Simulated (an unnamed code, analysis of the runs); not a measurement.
# A homologous series of junctions, from 1,4-phenylene with thiolate ends, between Au (111) faces with adatoms

Wanted: G and thermopower along the series, and a fit against length.

Program: the unnamed code. Level of theory: DFT PBE, plane waves, PAW; relaxation of a junction, electrodes held but for their tips, in the first sound run; inputs show where later runs differ. Results are calculated unless marked as measured.

This is a report of a sequence of runs, with most program output left out.

### Step 1. Set-up

The cell holds 86 atoms: 74 Au, 2 S, 6 C and 4 H. Its edges and angles: a = 8.825 Å, b = 8.825 Å, c = 29.611 Å, α = 90.0°, β = 90.0°, γ = 60.0°. Electrodes: Au (111) 3x3 face with an adatom; the apex atoms were set 8.332 Å apart; the free molecule is Sc1ccc(S)cc1. Regions: lower lead, 37 atoms (37 Au); bridge, 12 atoms (2 S, 6 C and 4 H); upper lead, 37 atoms (37 Au). The structure is stacked along c, and the current runs across the ab planes.

### Step 2. Relaxation of the scattering region, 86 atoms, molecule oligophenyl 1, thiolate ends, units 1

The bridge and the electrodes' tips relax, while 72 atoms stay at the lead's spacing, so that the ends still repeat as a lead.

The input, input.yaml:

```yaml
crystal:
  lattice:
    - [8.8246926292, 0.0, 0.0]
    - [4.4123463146, 7.6424079975, 0.0]
    - [0.0, 0.0, 29.6112781909]
  atoms:
    - { symbol: Au, position: [0.722222222, 0.722222222, 0.0] }
    - { symbol: Au, position: [0.722222222, 0.055555556, 0.0] }
    - { symbol: Au, position: [0.722222222, 0.388888889, 0.0] }
    - { symbol: Au, position: [0.055555556, 0.722222222, 0.0] }
    - { symbol: Au, position: [0.055555556, 0.055555556, 0.0] }
    - { symbol: Au, position: [0.055555556, 0.388888889, 0.0] }
    - { symbol: Au, position: [0.388888889, 0.722222222, 0.0] }
    - { symbol: Au, position: [0.388888889, 0.055555556, 0.0] }
[... 74 atom lines left out ...]
    - { symbol: Au, position: [0.944444444, 0.277777778, 0.918889786] }
    - { symbol: Au, position: [0.277777778, 0.611111111, 0.918889786] }
    - { symbol: Au, position: [0.277777778, 0.944444444, 0.918889786] }
    - { symbol: Au, position: [0.277777778, 0.277777778, 0.918889786] }
kpoints:
  mp_grid: { grid: [2, 2, 1] }
scf:
  occupations: { method: fermi_dirac, width: 0.1 }
hamiltonian:
  xc: pbe
relax:
  constraints:
    - { sites: [0, 1, 2, 3, 4, 5, 6, 7, 8, 9, 10, 11, 12, 13, 14, 15, 16, 17, 18, 19, 20, 21, 22, 23, 24, 25, 26, 27, 28, 29, 30, 31, 32, 33, 34, 35, 50, 51, 52, 53, 54, 55, 56, 57, 58, 59, 60, 61, 62, 63, 64, 65, 66, 67, 68, 69, 70, 71, 72, 73, 74, 75, 76, 77, 78, 79, 80, 81, 82, 83, 84, 85] }
  f_tol: 0.05
  max_steps: 35
```

The run is started by

```bash
dft run input.yaml --threads 16 --pin off --max-ram 61440MiB --backend cuda --events-out ev --progress --plain --runs-dir out --max-vram 78GiB
```

Elapsed: 11 s, on 1 × NVIDIA GB200 with 16 threads of Arm Neoverse V2, shared host; peak memory 1.8 GiB.

Step by step:

```tsv
step	energy less that of the first step (eV)	largest force component (eV/Å)
1	0.0000	0.8586
2	-0.1163	0.9340
3	-0.2023	0.5056
4	-0.2169	0.1902
5	-0.2187	0.0374
6	-0.2187	0.0376
```

The atoms that moved most (Å):

```tsv
atom	dx	dy	dz	length
Au50	0.073	0.029	0.102	0.129
Au37	-0.073	-0.029	-0.102	0.129
S45	-0.046	-0.055	-0.017	0.073
S38	0.046	0.055	0.017	0.073
H47	0.010	-0.012	0.052	0.054
H49	-0.010	0.012	-0.052	0.054
H46	0.029	-0.025	0.021	0.043
H48	-0.029	0.025	-0.021	0.043
```

This step gave:

```yaml
energy_at_zero_smearing: -976413.8025 eV
```

The largest force component on a free atom ends at 0.038 eV/Å, under the limit of 0.05. The apex atoms end 8.54 Å apart, and their nearest bridge atoms lie at 2.30 Å (Au–S) and 2.30 Å (Au–S).

### Step 3. Transmission between the leads, 86 atoms, molecule oligophenyl 1, thiolate ends, units 1

This step: DFT PBE, plane waves, PAW; transmission of a junction between electrodes (unnamed code).

The cell is now read as a scatterer between two semi-infinite leads, named by two sites one period apart. The scattering states in its self-consistent potential are matched to the leads' states at each energy. A mesh across the current samples the surface zone of the faces.

The input, input.yaml:

```yaml
crystal:
  lattice:
    - [8.8246926292, 0.0, 0.0]
    - [4.4123463146, 7.6424079975, 0.0]
    - [0.0, 0.0, 29.6112781909]
  atoms:
    - { symbol: Au, position: [0.722222222, 0.722222222, 5.0e-10] }
    - { symbol: Au, position: [0.722222222, 0.055555556, 5.0e-10] }
    - { symbol: Au, position: [0.722222222, 0.388888889, 5.0e-10] }
    - { symbol: Au, position: [0.055555556, 0.722222222, 5.0e-10] }
    - { symbol: Au, position: [0.055555556, 0.055555556, 5.0e-10] }
    - { symbol: Au, position: [0.055555556, 0.388888889, 5.0e-10] }
    - { symbol: Au, position: [0.388888889, 0.722222222, 5.0e-10] }
    - { symbol: Au, position: [0.388888889, 0.055555556, 5.0e-10] }
[... 74 atom lines left out ...]
    - { symbol: Au, position: [0.944444444, 0.277777778, 0.9188897865] }
    - { symbol: Au, position: [0.277777778, 0.611111111, 0.9188897865] }
    - { symbol: Au, position: [0.277777778, 0.944444444, 0.9188897865] }
    - { symbol: Au, position: [0.277777778, 0.277777778, 0.9188897865] }
kpoints:
  mp_grid: { grid: [4, 4, 1] }
scf:
  occupations: { method: fermi_dirac, width: 0.1 }
hamiltonian:
  xc: pbe
output:
  transmission: { leads: [[77, 0]], e_range: [-0.7, 0.7], de: 0.035, kmesh: [4, 4] }
  dos: { projected: true, e_range: [-5, 4] }
  write_potential: true
  write_density: true
  volumetric_format: npy
```

Elapsed: 3.1 min, on 1 × NVIDIA GB200 with 16 threads; peak memory 18 GiB; 22 min of CPU time.

Numbers from this step:

```yaml
energy_at_zero_smearing: -976416.0509 eV
transmission_at_the_energy_nearest_the_fermi_level_one_spin: 0.5302
step_of_the_lead_s_hamiltonian: 23.3 meV
conductance_of_the_junction: 0.5389 G₀
conductance_of_the_bulk_lead_a_3x3_cell_mean_over_the_mesh: 7.683 G₀
channels_of_the_bulk_lead_one_spin_mean_over_the_mesh: 7.688
```

The transmission, one spin by energy, zero at the Fermi level:

energy (eV), transmission, one spin and a bar:
```
   -0.700      0.165 #####
   -0.630      0.171 #####
   -0.560      0.190 #####
   -0.490      0.230 #######
   -0.420      0.310 #########
   -0.350      0.445 ##############
   -0.315      0.540 #################
   -0.245      0.771 ########################
   -0.175      0.959 ##############################
   -0.140      0.960 ##############################
   -0.105      0.885 ############################
   -0.035      0.647 ####################
    0.000      0.530 ################
    0.035      0.424 #############
    0.105      0.268 ########
    0.175      0.177 #####
    0.245      0.136 ####
    0.315      0.204 ######
    0.350      0.252 #######
    0.420      0.088 ##
    0.490      0.046 #
    0.560      0.034 
    0.630      0.028 
    0.700      0.024
```

The open channels of the lead, one spin by energy, zero at the Fermi level:

```tsv
energy (eV)	open channels of the lead, one spin
-0.700	5.62
-0.630	5.81
-0.560	5.81
-0.490	5.81
-0.420	6.56
-0.350	6.56
-0.315	7.31
-0.245	7.69
-0.175	7.69
-0.105	7.69
-0.035	7.69
0.000	7.69
0.035	7.69
0.105	7.69
0.175	7.69
0.245	7.31
0.315	7.31
0.350	7.31
0.420	7.31
0.490	7.31
0.560	7.31
0.630	7.31
0.700	7.31
```

The planar mean of the electrostatic potential energy, less the Fermi level oscillates, so the rows of the table below give means over windows of 1 Å about each position, cut where the curve ends. Its maxima inside the range that stand out by 2 % of the span (Å: eV): 1.2: 0.915, 3.7: 0.737, 5.9: 0.812, 10.2: 3.88, 13.0: 3.12, 14.2: 3.13, 16.9: 3.85, 21.2: 0.959, 23.5: 0.848, 26.1: 0.873, 28.3: 0.559. Its minima: 2.5: -15.9, 4.7: -16.2, 7.3: -16.0, 12.6: 2.27, 13.5: 1.65, 14.8: 2.22, 20.1: -15.7, 22.4: -16.2, 24.9: -16.1, 27.2: -16.2.

Table of planar mean of the electrostatic potential energy, less the Fermi level by z; means over each step:

```tsv
z (Å)	planar mean of the electrostatic potential energy, less the Fermi level (eV)
0	-13.8
1	-2.68
2	-10.8
3	-7.84
4	-4.88
5	-13.1
6	-1.69
7	-12.7
8	-4.17
9	2.76
10	3.43
11	3.43
12	3.09
13	2.55
14	2.37
15	2.87
16	3.42
17	3.55
18	2.79
19	-1.21
20	-13.5
21	-2.59
22	-10.8
23	-7.99
24	-4.82
25	-13.0
26	-1.70
27	-13.0
28	-5.06
29	-7.36
```

By hand: the program gives 6.1908 × 10^13 S/m² over the cell's cross-section of 67.44 Å² = 6.744 × 10^-19 m², so one cell conducts 4.175 × 10^-5 S. Divided by G0 = 2e²/h = 7.748 × 10^-5 S this is 0.539 G0, a resistance of 24.0 kΩ.

The conductance is 0.539 G₀. The value hangs on where a semilocal functional puts the molecule's levels, which is known only roughly. The lead's Hamiltonian steps by 23.3 meV, which the program lets pass, though it counts in the error estimate. The largest term of the program's error estimate is 29 %, from the steps of its leads' Hamiltonians or their offsets.

### Step 4. Conductance and thermopower from T(E), 86 atoms

This step: Landauer integrals over the computed T(E), interpolated linearly between its energies (analysis of the runs above).

Conductance and thermopower are moments of T(E) over the thermal window; sliding the window along E stands for a gate that leaves T(E) rigid.

This step gave:

- conductance at 300 K, interpolated from T(E): 0.5392 G₀
- thermopower at 300 K: 40.14 μV/K
- Lorenz number over L0: 0.9641

T(E) held rigid; rough near sharp steps of T(E). Table of conductance at 300 K by shift of the leads' level:

```tsv
shift of the leads' level (eV)	conductance at 300 K (G₀)
-0.350	0.461
-0.300	0.595
-0.250	0.745
-0.200	0.868
-0.150	0.906
-0.100	0.836
-0.050	0.696
0.000	0.539
0.050	0.399
0.100	0.291
0.150	0.216
0.200	0.168
0.250	0.157
0.300	0.180
0.350	0.190
```

T(E) held rigid; rough near sharp steps of T(E). The thermopower at 300 K by shift of the leads' level:

```tsv
shift of the leads' level (eV)	thermopower at 300 K (μV/K)
-0.350	-37.8
-0.300	-34.8
-0.250	-26.9
-0.200	-13.8
-0.150	2.65
-0.100	18.6
-0.050	31.2
0.000	40.1
0.050	45.5
0.100	45.8
0.150	41.7
0.200	26.4
0.250	-4.78
0.300	-15.8
0.350	15.9
```

The two levels move by half the bias each and T(E) is held rigid. The current from the zero-bias T(E) by bias:

```tsv
bias (V)	current from the zero-bias T(E) (μA)
0.000	0
0.100	4.2
0.200	8.51
0.300	12.9
0.400	17.1
0.500	20.9
0.600	24.1
0.700	26.9
0.800	29.1
```

By hand, Mott's formula: S = −(π²k²T/3e) d ln T/dE, and π²k²T/3e = 7.33 μV/K × eV at 300 K. The computed T is 0.770 at -0.070 eV and 0.331 at +0.070 eV, so d ln T/dE ≈ -6.02 per eV and S ≈ 44.2 μV/K, against 40.1 from the integrals.

The thermopower is 40.1 μV/K. The Lorenz ratio is 0.96, where the Wiedemann-Franz law gives 1. These values rest on a semilocal level alignment and on the mesh across the current. Moving the level by up to 0.1 eV either way gives 19 to 46 μV/K.

### Step 5. Relaxation of the scattering region, 96 atoms, molecule oligophenyl 2, thiolate ends, units 2

This step: DFT PBE, plane waves, PAW; relaxation of a junction, electrodes held but for their tips (unnamed code).

System of this step: 4,4'-biphenylene with thiolate ends, between Au (111) faces with adatoms. The cell holds 96 atoms: 74 Au, 2 S, 12 C and 8 H. Its edges and angles: a = 8.825 Å, b = 8.825 Å, c = 33.433 Å, α = 90.0°, β = 90.0°, γ = 60.0°. Electrodes: Au (111) 3x3 face with an adatom; the apex atoms were set 12.153 Å apart; the free molecule is Sc1ccc(-c2ccc(S)cc2)cc1. Regions: lower lead, 37 atoms (37 Au); bridge, 22 atoms (2 S, 12 C and 8 H); upper lead, 37 atoms (37 Au). The structure is stacked along c, and the current runs across the ab planes.

The input, input.yaml:

```yaml
crystal:
  lattice:
    - [8.8246926292, 0.0, 0.0]
    - [4.4123463146, 7.6424079975, 0.0]
    - [0.0, 0.0, 33.4332363422]
  atoms:
    - { symbol: Au, position: [0.722222222, 0.722222222, 0.0] }
    - { symbol: Au, position: [0.722222222, 0.055555556, 0.0] }
    - { symbol: Au, position: [0.722222222, 0.388888889, 0.0] }
    - { symbol: Au, position: [0.055555556, 0.722222222, 0.0] }
    - { symbol: Au, position: [0.055555556, 0.055555556, 0.0] }
    - { symbol: Au, position: [0.055555556, 0.388888889, 0.0] }
    - { symbol: Au, position: [0.388888889, 0.722222222, 0.0] }
    - { symbol: Au, position: [0.388888889, 0.055555556, 0.0] }
    - { symbol: Au, position: [0.388888889, 0.388888889, 0.0] }
    - { symbol: Au, position: [0.833333333, 0.833333333, 0.071838009] }
    - { symbol: Au, position: [0.833333333, 0.166666667, 0.071838009] }
    - { symbol: Au, position: [0.833333333, 0.5, 0.071838009] }
    - { symbol: Au, position: [0.166666667, 0.833333333, 0.071838009] }
    - { symbol: Au, position: [0.166666667, 0.166666667, 0.071838009] }
    - { symbol: Au, position: [0.166666667, 0.5, 0.071838009] }
    - { symbol: Au, position: [0.5, 0.833333333, 0.071838009] }
    - { symbol: Au, position: [0.5, 0.166666667, 0.071838009] }
    - { symbol: Au, position: [0.5, 0.5, 0.071838009] }
    - { symbol: Au, position: [0.944444444, 0.944444444, 0.143676017] }
    - { symbol: Au, position: [0.944444444, 0.277777778, 0.143676017] }
    - { symbol: Au, position: [0.944444444, 0.611111111, 0.143676017] }
    - { symbol: Au, position: [0.277777778, 0.944444444, 0.143676017] }
    - { symbol: Au, position: [0.277777778, 0.277777778, 0.143676017] }
    - { symbol: Au, position: [0.277777778, 0.611111111, 0.143676017] }
    - { symbol: Au, position: [0.611111111, 0.944444444, 0.143676017] }
    - { symbol: Au, position: [0.611111111, 0.277777778, 0.143676017] }
    - { symbol: Au, position: [0.611111111, 0.611111111, 0.143676017] }
    - { symbol: Au, position: [0.055555556, 0.055555556, 0.215514026] }
    - { symbol: Au, position: [0.055555556, 0.388888889, 0.215514026] }
    - { symbol: Au, position: [0.055555556, 0.722222222, 0.215514026] }
[... 60 atom lines left out ...]
    - { symbol: Au, position: [0.944444444, 0.611111111, 0.928161991] }
    - { symbol: Au, position: [0.944444444, 0.944444444, 0.928161991] }
    - { symbol: Au, position: [0.944444444, 0.277777778, 0.928161991] }
    - { symbol: Au, position: [0.277777778, 0.611111111, 0.928161991] }
    - { symbol: Au, position: [0.277777778, 0.944444444, 0.928161991] }
    - { symbol: Au, position: [0.277777778, 0.277777778, 0.928161991] }
kpoints:
  mp_grid: { grid: [2, 2, 1] }
scf:
  occupations: { method: fermi_dirac, width: 0.1 }
hamiltonian:
  xc: pbe
relax:
  constraints:
    - { sites: [0, 1, 2, 3, 4, 5, 6, 7, 8, 9, 10, 11, 12, 13, 14, 15, 16, 17, 18, 19, 20, 21, 22, 23, 24, 25, 26, 27, 28, 29, 30, 31, 32, 33, 34, 35, 60, 61, 62, 63, 64, 65, 66, 67, 68, 69, 70, 71, 72, 73, 74, 75, 76, 77, 78, 79, 80, 81, 82, 83, 84, 85, 86, 87, 88, 89, 90, 91, 92, 93, 94, 95] }
  f_tol: 0.05
  max_steps: 35
```

Run time: 63 s. Hardware: 1 × NVIDIA GB200 with 16 threads; peak memory 1.9 GiB.

Step by step (22 of 30):

```tsv
step	energy less that of the first step (eV)	largest force component (eV/Å)
1	0.0000	0.9144
2	-0.1252	0.9128
4	-0.2549	0.2323
5	-0.2817	0.1302
7	-0.3139	0.1871
8	-0.3293	0.1544
9	-0.3438	0.1803
11	-0.3703	0.0604
12	-0.3780	0.0856
13	-0.3817	0.1156
15	-0.3861	0.1084
16	-0.3885	0.0298
18	-0.3897	0.0589
19	-0.3909	0.0897
20	-0.3920	0.0563
22	-0.3940	0.0501
23	-0.3950	0.0722
24	-0.3959	0.0524
26	-0.3977	0.0526
27	-0.3991	0.0409
29	-0.4002	0.0511
30	-0.4009	0.0336
```

The atoms that moved most (Å):

```tsv
atom	dx	dy	dz	length
H53	0.454	2.762	0.079	2.800
H52	0.387	2.482	0.123	2.515
C41	0.523	2.130	0.034	2.193
C40	0.483	1.966	0.081	2.026
H59	0.774	1.295	0.115	1.513
C42	0.639	1.370	-0.020	1.512
C45	0.585	1.130	-0.038	1.273
C39	0.551	1.027	0.044	1.166
```

The largest force component on a free atom ends at 0.034 eV/Å, under the limit of 0.05. The apex atoms end 12.33 Å apart, and their nearest bridge atoms lie at 2.31 Å (Au–S) and 2.31 Å (Au–S).

### Step 6. The open system, 96 atoms, molecule oligophenyl 2, thiolate ends, units 2

This step: DFT PBE, plane waves, PAW; transmission of a junction between electrodes (unnamed code).

The transmission is computed for this geometry in the same way.

Edit input.yaml of step 5 so:

```diff
@@ -44,3 +44,3 @@
 kpoints:
-  mp_grid: { grid: [2, 2, 1] }
+  mp_grid: { grid: [4, 4, 1] }
 scf:
@@ -49,6 +49,7 @@
   xc: pbe
-relax:
-  constraints:
-    - { sites: [0, 1, 2, 3, 4, 5, 6, 7, 8, 9, 10, 11, 12, 13, 14, 15, 16, 17, 18, 19, 20, 21, 22, 23, 24, 25, 26, 27, 28, 29, 30, 31, 32, 33, 34, 35, 60, 61, 62, 63, 64, 65, 66, 67, 68, 69, 70, 71, 72, 73, 74, 75, 76, 77, 78, 79, 80, 81, 82, 83, 84, 85, 86, 87, 88, 89, 90, 91, 92, 93, 94, 95] }
-  f_tol: 0.05
-  max_steps: 35
+output:
+  transmission: { leads: [[87, 0]], e_range: [-0.7, 0.7], de: 0.035, kmesh: [4, 4] }
+  dos: { projected: true, e_range: [-5, 4] }
+  write_potential: true
+  write_density: true
+  volumetric_format: npy
```

Atom lines that are left out differ too.

Run time: 7.6 min. Hardware: 1 × NVIDIA GB200 with 16 threads; peak memory 19 GiB; 75 min of CPU time.

The conductance is 0.301 G₀; the transmission at the nearest energy alone would give 0.224 G₀, so T(E) varies within the thermal window. The conductance is 0.56 times that of the last run that gave one. The lead's Hamiltonian steps by 22.5 meV, which the program lets pass, though it counts in the error estimate. The largest term of the program's error estimate is 102 %, from the steps of its leads' Hamiltonians or their offsets.

### Step 7. Landauer integrals, 96 atoms

This step: Landauer integrals over the computed T(E), interpolated linearly between its energies (analysis of the runs above).

The thermopower is 101 μV/K. The Lorenz ratio is 0.81, where the Wiedemann-Franz law gives 1. These values rest on a semilocal level alignment and on the mesh across the current. Moving the level by up to 0.1 eV either way gives -9.3 to 121 μV/K.

(Part 1 of 2 ends here.)

[Logs are printed without paths, hosts, clocks, repeated set-up lines and the standing remarks that a program may print on its own settings, such as how far it seeks lower states.]

[Hosts, paths, dates, database ids (printed as entryN), source tags and the programs' standing remarks are cut or masked in the printed files.]
